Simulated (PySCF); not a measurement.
Gas-phase reaction: SnH₂ + 2 HF ⇌ SnH₂F₂ + 2 H

Method: PySCF energies plus ideal-gas RRHO corrections (1 bar). † marks an energy on the PBE0/def2-TZVP geometry and frequencies. MP2 and CCSD(T) freeze the core. Open shells (unrestricted): H (multiplicity 2); the rest are closed-shell singlets. B3LYP is the form with VWN-RPA correlation. Sn: scalar-relativistic def2 core potential, no spin-orbit coupling. SnH₂, SnH₂F₂: computed as isolated molecules; such fragments, hydroxides, amides, oligomers or adducts are transient or little studied in the gas. MP2 isn't extrapolated to the basis-set limit; its ΔH°(298 K) is 196.6 kJ in def2-SVP and 238.2 kJ in def2-TZVPP. CCSD(T) isn't extrapolated to the basis-set limit; its ΔH°(298 K) is 241.9 kJ in def2-SVP and 263.0 kJ in def2-TZVPP. The harmonic model lacks anharmonicity and excited electronic states, which grow with temperature; levels with a mode under 35 cm⁻¹ are left out.

| level | ΔE electronic, kJ | ΔH°(298 K), kJ | ΔS°(298 K), J/K | ΔG°(2000 K), kJ |
|---|---|---|---|---|
| B3LYP/def2-TZVP† | 292 | 262 | -55 | 321 |
| CCSD(T)/def2-SVP† | 272 | 242 | -55 | 302 |
| CCSD(T)/def2-TZVPP† | 293 | 263 | -55 | 323 |
| MP2/def2-SVP† | 227 | 197 | -55 | 256 |
| PBE/def2-TZVP† | 262 | 232 | -55 | 292 |
| PBE0/def2-SVP† | 266 | 237 | -55 | 296 |
| ωB97X-V/def2-TZVP† | 249 | 219 | -55 | 279 |
ΔH° is lowest at MP2/def2-SVP† and highest at CCSD(T)/def2-TZVPP†. No reference value is set beside these.
